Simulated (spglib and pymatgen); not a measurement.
Simulated powder pattern, Cu Kα, λ = 1.54184 Å (kinematic, ideal powder, no thermal factors, no anomalous dispersion; the 14 strongest lines at most, above 1 %, up to 2θ = 90°):

| 2θ (°) | I/Imax (%) |
|---|---|
| 13.17 | 17 |
| 15.20 | 16 |
| 16.30 | 74 |
| 19.52 | 44 |
| 28.16 | 57 |
| 29.32 | 66 |
| 29.39 | 32 |
| 29.51 | 13 |
| 29.55 | 58 |
| 30.18 | 100 |
| 30.56 | 90 |
| 38.44 | 19 |
| 40.24 | 15 |
| 44.12 | 14 |

### Question
To which candidate does the pattern belong?
(A) NaMnPO4, Pnma (No. 62), a = 10.6457 Å, b = 6.4079 Å, c = 5.0649 Å, α = β = γ = 90.00°
(B) NaMnPO4, Pnma (No. 62), a = 9.2138 Å, b = 6.9806 Å, c = 5.1724 Å, α = β = γ = 90.00°
(C) NaMnP2O7, P-1 (No. 2), a = 6.4182 Å, b = 6.6543 Å, c = 6.7838 Å, α = 87.70°, β = 82.38°, γ = 66.30°
(D) CaMnP2O7, P-1 (No. 2), a = 6.6355 Å, b = 6.6674 Å, c = 6.8194 Å, α = 66.26°, β = 86.18°, γ = 82.37°

### Answer
C, NaMnP2O7, P-1 (No. 2), a = 6.4182 Å, b = 6.6543 Å, c = 6.7838 Å, α = 87.70°, β = 82.38°, γ = 66.30°

Other candidates: CaMnP2O7, DFT-relaxed, Materials Project mp-18743; NaMnPO4, DFT-relaxed, Materials Project mp-775855; NaMnPO4, DFT-relaxed, Materials Project mp-17967.

The structure is the DFT-relaxed one (GGA, GGA+U or r2SCAN) of Materials Project entry mp-1192230. Analysis: spglib and pymatgen, 0.01 Å.
